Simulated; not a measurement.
**Functionals side by side, with their cost (level): LaN (P1, 4 atoms in the cell)**

```
CELL_PARAMETERS angstrom
      4.45848     0.00000     0.00000
      0.00000     4.45848     0.00000
      0.00000     0.00000     3.75611
ATOMIC_POSITIONS crystal
  La 0.50348 0.99226 0.26510
  La 0.99981 0.50084 0.73299
  N  0.49654 0.51014 0.00756
  N  0.00017 0.99677 0.99435
```

Program: an electronic-structure code, default PAW files made with PBE; each row names its functional.

Base settings: basis.ecutwfc = 420 eV; kpoints.mp_grid.grid = 4 4 5; hamiltonian.xc = hse06; hamiltonian.pseudopotentials = {kind: paw} (the program's default PAW files); scf.occupations.method = gaussian; scf.occupations.width = 0.01 eV.

Differences are taken from HSE06, a reference of convenience: it is no measurement, and no ranking of the functionals follows.

Core times come from one kind of shared machine and are given to one figure; runs under 30 s give none.

The starting cell comes from a database of computed structures (which also holds hypothetical and non-ambient phases and stackings), without a prior relaxation at this level. Its atoms were displaced at random from the sites of space group no. 129. The program's pressure includes its estimate of the finite-basis (Pulay) stress.

```
level   gap on the mesh less reference (eV)  pressure less reference (GPa)  largest difference in the force on any atom (eV/Å)  core time / reference (rough)
------  -----------------------------------  -----------------------------  --------------------------------------------------  -----------------------------
PBEsol                               -0.816                          -2.13                                               0.090                              –
PBE0                                  0.707                           0.10                                               0.019                              1
HSE06                                 0.000                           0.00                                               0.000                              1
```

PBEsol ran in under 30 s, against roughly 200 s for HSE06.

Keys are those of the program.
